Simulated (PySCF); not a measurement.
Gas-phase reaction: 2 InCl2 + 2 InH + 3 H2 = 4 InH2Cl

Method: PySCF energies (xtb for GFN2) plus ideal-gas RRHO corrections (1 bar). † marks an energy on the PBE0/def2-TZVP geometry and frequencies; other levels use their own. MP2 freezes the core. Open shells (unrestricted): InCl2 (multiplicity 2); the rest are closed-shell singlets. GFN2 has no spin-polarisation term. In: scalar-relativistic def2 core potential, no spin-orbit coupling. InCl2, InH, InH2Cl: computed as isolated molecules; such fragments, hydroxides, amides, oligomers or adducts are transient or little studied in the gas. MP2 isn't extrapolated to the basis-set limit; its ΔH°(298 K) is -192.8 kJ in def2-SVP and -176.5 kJ in def2-TZVPP. The harmonic model lacks anharmonicity and excited electronic states, which grow with temperature; levels with a mode under 35 cm⁻¹ are left out. Soft modes under 120 cm⁻¹ make the harmonic entropy rough for InCl2.

| level | ΔE electronic, kJ | ΔH°(298 K), kJ | ΔS°(298 K), J/K | ΔG°(600 K), kJ |
|---|---|---|---|---|
| GFN2-xTB | -7 | -1 | -341 | 206 |
| MP2/def2-SVP† | -201 | -193 | -330 | 8 |
| MP2/def2-TZVPP† | -185 | -177 | -330 | 24 |
| PBE/def2-TZVP† | -145 | -137 | -330 | 64 |
| PBE0/def2-QZVP† | -191 | -183 | -330 | 17 |
| PBE0/def2-SVP† | -190 | -182 | -330 | 19 |
| r2SCAN/def2-TZVP† | -185 | -177 | -330 | 24 |
| ωB97X-V/def2-TZVP† | -242 | -234 | -330 | -34 |
ΔH° is lowest at ωB97X-V/def2-TZVP† and highest at GFN2-xTB. No reference value is set beside these.
